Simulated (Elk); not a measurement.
# How the functional moves the magnetism of NaMnSe2

How far do the magnetic results of NaMnSe2 hang on the functional?

Main program and level: Elk 11.2.3 (patched build); several functionals; all-electron APW+lo, Dirac cores, scalar-relativistic bands.

**1. The starting structure**

The structure is trigonal, space group P3m1 (No. 156). Conventional cell: a = 4.026 Å, b = 4.026 Å, c = 7.234 Å, α = 90.00°, β = 90.00°, γ = 120.00°. Nearest to Na lie 6 Se at 2.92 to 3.16 Å. Nearest to Mn lie 4 Se at 2.30 to 2.54 Å. Nearest to Se lie 1 Mn at 2.30 Å and 3 Na at 2.92 Å. Se has 3 Mn at 2.54 Å and 3 Na at 3.16 Å nearest. Farther neighbours and most contacts between anions are not listed.

Structure file:

```cif
data_structure
_symmetry_space_group_name_H-M 'P3m1'
_symmetry_Int_Tables_number 156
_cell_length_a 4.0258
_cell_length_b 4.0258
_cell_length_c 7.2341
_cell_angle_alpha 90.000
_cell_angle_beta 90.000
_cell_angle_gamma 120.000
_cell_volume 101.53
loop_
_atom_site_label
_atom_site_type_symbol
_atom_site_symmetry_multiplicity
_atom_site_Wyckoff_symbol
_atom_site_fract_x
_atom_site_fract_y
_atom_site_fract_z
_atom_site_occupancy
Na1 Na 1 a 0.00000 0.00000 0.77288 1
Mn1 Mn 1 b 0.33333 0.66667 0.33438 1
Se1 Se 1 b 0.33333 0.66667 0.01712 1
Se2 Se 1 c 0.66667 0.33333 0.47652 1
```

The cell comes from a database of computed structures and need not be the stable phase.

**2. Set 1 (LDA (Perdew-Wang)), start ferro +**

Each set takes another functional on the same cell and mesh.

Moments are seeded by fields in the spheres (the last three columns under atoms), set against the wanted direction and reduced each loop.

elk.in

```
tasks
  0

xctype
  3

rgkmax
  7.0

nempty
  12

swidth
  0.003

reducebf
  0.6

epsengy
  1e-05

maxscl
  100

lmaxi
  2

spinpol
  .true.

sppath
  './'

avec
  7.60757892263 0.00000000000 0.00000000000
  -3.80378946131 6.58835660827 0.00000000000
  0.00000000000 0.00000000000 13.67053767802

atoms
  3
  'Na.in'
  1
  0.0000000000 0.0000000000 0.7728810000   0.000000 0.000000 0.000000
  'Mn.in'
  1
  0.3333333300 0.6666666700 0.3343830000   0.000000 0.000000 -0.337500
  'Se.in'
  2
  0.3333333300 0.6666666700 0.0171180000   0.000000 0.000000 0.000000
  0.6666666700 0.3333333300 0.4765180000   0.000000 0.000000 0.000000

ngridk
  6 6 6
```

On the command line:

```sh
$ OMP_NUM_THREADS=4 elk
```

Numbers of over 12 decimals in the logs are rounded to 6 here.

Output:

```text
Warning(gndstate): core states of species 3 leak from the muffin-tin :   0.3135695028E-03

--- INFO.OUT ---
┌─────────────────────────┐
│ Elk code version 11.2.3 │
└─────────────────────────┘

All units are atomic (Hartree, Bohr, etc.)

┌─────────────────────────────────────────────────┐
│ Ground-state run starting from atomic densities │
└─────────────────────────────────────────────────┘

Lattice vectors :
   7.607578923       0.000000000       0.000000000
  -3.803789461       6.588356608       0.000000000
   0.000000000       0.000000000       13.67053768

Species : 1 (Na)
 parameters loaded from : Na.in
 name : sodium
 nuclear charge    :   -11.00000000
 electronic charge :    11.00000000
 atomic mass :    41907.78703
 muffin-tin radius :    2.200000000
 number of radial points in muffin-tin :    397
 inner part over the whole radius :   0.9883648912E-02
 number on inner part of muffin-tin    :    276
 approximate nuclear radius :   0.5574345702E-04
 number of mesh points to nuclear radius :    120
 atomic positions (lattice), magnetic fields (Cartesian) :
  1 :   0.00000000  0.00000000  0.00000000    0.00000000  0.00000000  0.00000000

Species : 2 (Mn)
 parameters loaded from : Mn.in
 name : manganese
 nuclear charge    :   -25.00000000
 electronic charge :    25.00000000
 atomic mass :    100145.9370
 muffin-tin radius :    2.143591568
 number of radial points in muffin-tin :    497
 inner part over the whole radius :   0.9820390184E-02
 number on inner part of muffin-tin    :    349
 approximate nuclear radius :   0.7074591925E-04
 number of mesh points to nuclear radius :    167
 atomic positions (lattice), magnetic fields (Cartesian) :
  1 :   0.33333333  0.66666667  0.56150200    0.00000000  0.00000000 -0.33750000

Species : 3 (Se)
 parameters loaded from : Se.in
 name : selenium
 nuclear charge    :   -34.00000000
 electronic charge :    34.00000000
 atomic mass :    143935.2749
 muffin-tin radius :    2.143591568
 number of radial points in muffin-tin :    497
 inner part over the whole radius :   0.9990981700E-02
 number on inner part of muffin-tin    :    351
 approximate nuclear radius :   0.7785908700E-04
 number of mesh points to nuclear radius :    173
 atomic positions (lattice), magnetic fields (Cartesian) :
  1 :   0.33333333  0.66666667  0.24423700    0.00000000  0.00000000  0.00000000
  2 :   0.66666667  0.33333333  0.70363700    0.00000000  0.00000000  0.00000000

Total number of atoms per unit cell :    4
Total muffin-tin volume :    168.3781072
 ratio of muffin-tin to unit cell volume :   0.2457403441

Spin treatment :
 spin-polarised
 global magnetic field (Cartesian) :    0.000000000       0.000000000       0.000000000
 collinear magnetisation in z-direction

Number of Bravais lattice symmetries :   24
Number of crystal symmetries         :    6
Crystal has no inversion symmetry
Complex Hermitian eigensolver will be used

k-point grid :      6     6     6
k-point offset :    0.000000000       0.000000000       0.000000000
k-point set is reduced with full crystal symmetry group
Total number of k-points :       60

Muffin-tin radius times maximum |G+k| :    7.000000000
 using average radius
Maximum |G+k| for APW functions       :    3.244204716
Maximum (1/2)|G+k|²                   :    5.262432120
Maximum |G| for potential and density :    12.00000000
Constant for pseudocharge density :    7
 order of it for each species :   14  14  14
 order of it for pair densities of each species (exact exchange by exxq0 0: 14) :   10   9   9
Radial integration step length :    1

G-vector grid sizes :     30    30    54
Number of G-vectors :    20051

Maximum angular momentum used for
 APW functions            :    8
 outer part of muffin-tin :    6
 inner part of muffin-tin :    2

Number of empty states         :     48
Total number of valence states :    154
Total number of core states    :     48

Third-order local-orbitals added for an l without core states : T
Total number of local-orbitals :     74

Exchange-correlation functional :      3     0     0
 Perdew-Wang/Ceperley-Alder, Phys. Rev. B 45, 13244 (1992)
 gradient requirement :    0
 local density approximation (LDA)

Smearing type :    3
 Fermi-Dirac
Smearing width :   0.3000000000E-02
Effective electronic temperature (K) :    947.3250744

Mixing type :    3
 Broyden mixing, J. Phys. A: Math. Gen. 17, L317 (1984)

Kohn-Sham potential initialised from atomic data

┌──────────────────────────────┐
│ Self-consistent loop started │
└──────────────────────────────┘

┌─────────────────┐
│ Loop number : 1 │
└─────────────────┘

Energies :
 Fermi                       :     0.16771904465871E-01
 sum of occupied eigenvalues :     -3581.6700296329
 electron kinetic            :      6300.2866011141
 core electron kinetic       :      5712.7776324906
 Coulomb                     :     -12239.738370090
 Coulomb potential           :     -9562.0009337613
 nuclear-nuclear             :     -696.60173430219
 electron-nuclear            :     -13536.705291535
 Hartree                     :      1993.5686557466
 Madelung                    :     -7458.7379032095
 xc potential                :     -319.79928295348
 xc effective B-field        :    -0.196204
 external B-field            :      0.000000
 exchange                    :     -224.47335321329
 correlation                 :     -9.075906
 electron entropic           :    -0.27206499261124E-02
 total energy                :     -6173.0037489737
 (external B-field energy excluded from total)

Density of states at Fermi energy :    91.84618894
 (states/Hartree/unit cell)

Estimated indirect band gap :   0.9926026450E-03
 from k-point 8 to k-point 15
Estimated direct band gap   :   0.5513589404E-02
 at k-point 8

Charges :
 core                        :    48.00000000
 valence                     :    56.00000000
 interstitial                :    7.165005965
 muffin-tins (core leakage)
  species : 1 (Na)
   atom 1                    :    10.01866588     ( -0.1555072447E-05)
  species : 2 (Mn)
   atom 1                    :    23.33583449     ( -0.3492607007E-05)
  species : 3 (Se)
   atom 1                    :    31.81394646     (  0.3186391714E-03)
   atom 2                    :    31.66654720     (  0.3202831534E-03)
 total in muffin-tins        :    96.83499403
 total calculated charge     :    103.9992187
 total charge                :    104.0000000
 error                       :   0.7813175445E-03

Moments :
 interstitial                :   0.4767261811
 muffin-tins
  species : 1 (Na)
   atom 1                    :   0.1057089136E-01
  species : 2 (Mn)
   atom 1                    :    3.229960477
  species : 3 (Se)
   atom 1                    :   0.6596307325E-01
   atom 2                    :   0.3251240707E-01
 total in muffin-tins        :    3.339006849
 total moment                :    3.815733030

[... earlier loops left out ...]

┌──────────────────┐
│ Loop number : 22 │
└──────────────────┘

Energies :
 Fermi                       :     0.92329784484385E-01
 sum of occupied eigenvalues :     -3574.1356281024
 electron kinetic            :      6300.1548486915
 core electron kinetic       :      5713.2456167758
 Coulomb                     :     -12239.184725443
 Coulomb potential           :     -9565.1818404511
 nuclear-nuclear             :     -696.60173430219
 electron-nuclear            :     -13532.389839278
 Hartree                     :      1989.8068481375
 Madelung                    :     -7456.5938052171
 xc potential                :     -308.85499650267
 xc effective B-field        :    -0.253640
 external B-field            :      0.000000
 exchange                    :     -224.36099636700
 correlation                 :     -9.062845
 electron entropic           :    -0.16512231344597E-02
 total energy                :     -6172.4553693655
 (external B-field energy excluded from total)

Density of states at Fermi energy :    56.66144101
 (states/Hartree/unit cell)

Estimated indirect band gap :   0.9475102588E-03
 from k-point 51 to k-point 36
Estimated direct band gap   :   0.6967072429E-02
 at k-point 51

Charges :
 core                        :    48.00000000
 valence                     :    56.00000000
 interstitial                :    7.401865051
 muffin-tins (core leakage)
  species : 1 (Na)
   atom 1                    :    10.04191092     ( -0.1555072446E-05)
  species : 2 (Mn)
   atom 1                    :    23.11650191     ( -0.3492608194E-05)
  species : 3 (Se)
   atom 1                    :    31.70221419     (  0.3129036227E-03)
   atom 2                    :    31.73750792     (  0.3135695028E-03)
 total in muffin-tins        :    96.59813495
 total calculated charge     :    103.9992662
 total charge                :    104.0000000
 error                       :   0.7338069921E-03

Moments :
 interstitial                :   0.4504950305
 muffin-tins
  species : 1 (Na)
   atom 1                    :   0.8926528898E-02
  species : 2 (Mn)
   atom 1                    :    3.662254047
  species : 3 (Se)
   atom 1                    :  -0.1293194344
   atom 2                    :   0.9747221734E-02
 total in muffin-tins        :    3.551608363
 total moment                :    4.002103393

┌──────────────────────────────┐
│ Self-consistent loop stopped │
└──────────────────────────────┘

Warning : core states of species 3 leak from the muffin-tin :   0.3135695028E-03

Wrote STATE.OUT
```

Elapsed: 3.3 min, on 4 threads of Arm Neoverse V1, shared host; peak memory 0.27 GiB; 13 min of CPU time.

Spin moment in the muffin-tin sphere by atom:

```tsv
atom	spin moment in the muffin-tin sphere (μB)
Na1	0.01
Mn2	3.66
Se3	-0.13
Se4	0.01
```

Numbers from this step:

```yaml
magnetization: 4.002 μB
final_state: ferromagnetic
```

After 22 cycles the largest moment stands at 3.66 μB.

**3. Set 2 (PBE), start ferro +**

Edit elk.in of step 2 so:

```diff
@@ -4,3 +4,3 @@
 xctype
-  3
+  20
```

On the command line:

```sh
$ OMP_NUM_THREADS=4 elk
```

Output:

```text
Warning(gndstate): core states of species 3 leak from the muffin-tin :   0.3122021641E-03

--- INFO.OUT ---
┌─────────────────────────┐
│ Elk code version 11.2.3 │
└─────────────────────────┘

All units are atomic (Hartree, Bohr, etc.)

┌─────────────────────────────────────────────────┐
│ Ground-state run starting from atomic densities │
└─────────────────────────────────────────────────┘

Lattice vectors :
   7.607578923       0.000000000       0.000000000
  -3.803789461       6.588356608       0.000000000
   0.000000000       0.000000000       13.67053768

Species : 1 (Na)
 muffin-tin radius :    2.200000000
 atomic positions (lattice), magnetic fields (Cartesian) :
  1 :   0.00000000  0.00000000  0.00000000    0.00000000  0.00000000  0.00000000

Species : 2 (Mn)
 muffin-tin radius :    2.143591568
 atomic positions (lattice), magnetic fields (Cartesian) :
  1 :   0.33333333  0.66666667  0.56150200    0.00000000  0.00000000 -0.33750000

Species : 3 (Se)
 muffin-tin radius :    2.143591568
 atomic positions (lattice), magnetic fields (Cartesian) :
  1 :   0.33333333  0.66666667  0.24423700    0.00000000  0.00000000  0.00000000
  2 :   0.66666667  0.33333333  0.70363700    0.00000000  0.00000000  0.00000000

Total number of atoms per unit cell :    4
Total muffin-tin volume :    168.3781072
 ratio of muffin-tin to unit cell volume :   0.2457403441

Spin treatment :
 spin-polarised
 global magnetic field (Cartesian) :    0.000000000       0.000000000       0.000000000
 collinear magnetisation in z-direction

Number of Bravais lattice symmetries :   24
Number of crystal symmetries         :    6
Crystal has no inversion symmetry
Complex Hermitian eigensolver will be used

k-point grid :      6     6     6
[...]
nuclear-nuclear             :     -696.60173430219
 electron-nuclear            :     -13545.600804133
 Hartree                     :      1991.0877385768
 Madelung                    :     -7463.2179285790
 xc potential                :     -315.33048406525
 xc effective B-field        :    -0.290780
 external B-field            :      0.000000
 exchange                    :     -237.98369616046
 correlation                 :     -4.827837
 electron entropic           :    -0.16161722951160E-02
 total energy                :     -6181.6238700227
 (external B-field energy excluded from total)

Density of states at Fermi energy :    55.85613923
 (states/Hartree/unit cell)

Estimated indirect band gap :   0.8824527352E-03
 from k-point 17 to k-point 7
Estimated direct band gap   :   0.6306120148E-02
 at k-point 51

Charges :
 core                        :    48.00000000
 valence                     :    56.00000000
 interstitial                :    7.416862086
 muffin-tins (core leakage)
  species : 1 (Na)
   atom 1                    :    10.03895643     ( -0.9715865668E-07)
  species : 2 (Mn)
   atom 1                    :    23.09668337     ( -0.2181332839E-06)
  species : 3 (Se)
   atom 1                    :    31.70534096     (  0.3116691239E-03)
   atom 2                    :    31.74215716     (  0.3122021641E-03)
 total in muffin-tins        :    96.58313791
 total calculated charge     :    103.9992660
 total charge                :    104.0000000
 error                       :   0.7339679700E-03

Moments :
 interstitial                :   0.4236479828
 muffin-tins
  species : 1 (Na)
   atom 1                    :   0.7689707187E-02
  species : 2 (Mn)
   atom 1                    :    3.761779716
  species : 3 (Se)
   atom 1                    :  -0.1798360727
   atom 2                    :  -0.1146567870E-01
 total in muffin-tins        :    3.578167671
 total moment                :    4.001815654

┌──────────────────────────────┐
│ Self-consistent loop stopped │
└──────────────────────────────┘

Warning : core states of species 3 leak from the muffin-tin :   0.3122021641E-03

Wrote STATE.OUT
```

Run time: 5.2 min. Hardware: 4 threads; peak memory 0.44 GiB.

Spin moment in the muffin-tin sphere by atom:

```tsv
atom	spin moment in the muffin-tin sphere (μB)
Na1	0.01
Mn2	3.76
Se3	-0.18
Se4	-0.01
```

This step gave:

```yaml
magnetization: 4.002 μB
final_state: ferromagnetic
```

The largest moment moves by +0.10 μB from set 1, at 1.6 times its CPU time.

(Part 1 of 2 ends here.)

[Logs and program files are shortened in this print: banners, set-up blocks, solver, clock and traceback lines can be left out without a mark of their own.]

[Logs are printed without paths, hosts, clocks, repeated set-up lines and the standing remarks that a program may print on its own settings, such as how far it seeks lower states.]

[Hosts, paths, dates, database ids (printed as entryN), source tags and the programs' standing remarks are cut or masked in the printed files.]

[Where a cell is said to come from a database of computed structures, the database is the Materials Project.]
